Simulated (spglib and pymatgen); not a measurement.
Pt(OF3)2 structure problem

Space group Ia-3 (No. 206); a = b = c = 10.089 Å, α = β = γ = 90.00°

```csv
atom,site,symmetry,x,y,z
Pt,8a,.-3.,0.0000,0.0000,0.0000
O,16c,.3.,0.2162,0.2162,0.2162
F,48e,1,0.0581,0.4036,0.1492
```

**Question.** List the strongest reflections for neutron radiation (λ = 1.5401 Å).

**Answer.** Simulated powder pattern, neutron, λ = 1.5401 Å (kinematic, ideal powder, no thermal factors, coherent scattering alone; the 30 strongest lines at most, above 1 %, up to 2θ = 90°):

```
2θ (°)  d (Å)  I/Imax (%)          hkl
------  -----  ----------  -----------
17.56   5.044          19        (200)
24.94   3.567         100        (220)
33.19   2.696         9.5  (312)+(321)
37.79   2.378          55        (411)
39.92   2.256         6.8  (402)+(420)
41.96   2.151          61        (332)
43.92   2.059          48        (422)
45.81   1.979          37  (413)+(431)
49.43   1.842          13  (512)+(521)
51.16   1.783          31        (440)
54.51   1.681          15  (442)+(600)
56.14   1.637          14  (523)+(611)
57.73   1.595          33  (620)+(602)
60.84   1.521          17        (622)
62.35   1.487          15  (631)+(613)
63.85   1.456         8.7        (444)
65.33   1.427          19  (534)+(543)
66.79   1.399          26  (640)+(604)
68.24   1.373          36  (721)+(712)
69.67   1.348          35  (642)+(624)
73.88   1.281          56  (651)+(732)
76.65   1.242          35  (554)+(714)
78.01   1.223          18  (802)+(820)
79.38   1.206          11  (635)+(653)
80.73   1.189         9.2  (822)+(660)
82.08   1.173          33  (813)+(743)
84.77   1.142          23  (752)+(725)
86.11   1.128          19  (840)+(804)
87.45   1.114         7.7        (833)
88.78   1.101          14  (824)+(842)
```

Structure: Materials Project mp-541474, relaxed with DFT. Analysis: spglib and pymatgen, 0.01 Å.
